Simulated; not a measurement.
Species: C10H12Si, SMILES `C=C/C(=C\[SiH3])c1ccccc1` (C–C–C–C torsion -167°, C–C–C–C torsion -127°) (charge 0, multiplicity 1).

Question: Give a relaxed geometry from B3LYP-D3(BJ)/def2-SVP.

Answer: One answer among several that fit: the end point of this relaxation, one of several conformers (outside a Z-matrix the atoms follow the SMILES, hydrogens last).
Z-matrix (Å, degrees):
```
C
C 1 1.4047
H 2 1.0922 1 119.08
C 2 1.3964 3 120.12 1 -179.16
H 4 1.0927 2 119.74 3 -0.35
C 4 1.3972 5 120.10 2 -179.74
H 6 1.0926 4 120.22 5 -0.33
C 6 1.3981 7 120.19 4 -179.92
H 8 1.0928 6 120.06 7 -0.55
C 8 1.3957 9 119.70 6 179.79
H 10 1.0917 8 119.93 9 -0.26
C 1 1.4917 2 120.41 3 2.66
C 12 1.3591 1 120.08 2 50.89
H 13 1.0963 12 116.54 1 1.44
C 12 1.4710 13 121.04 14 -179.33
C 15 1.3424 12 126.44 13 -167.41
H 16 1.0924 15 121.99 12 -0.77
H 16 1.0927 17 117.27 15 -179.31
H 15 1.0958 16 117.93 17 -178.94
Si 13 1.8748 14 116.46 12 -179.88
H 20 1.4911 13 108.46 14 0.03
H 20 1.4942 21 108.57 13 122.09
H 20 1.4948 21 108.46 22 116.27
```
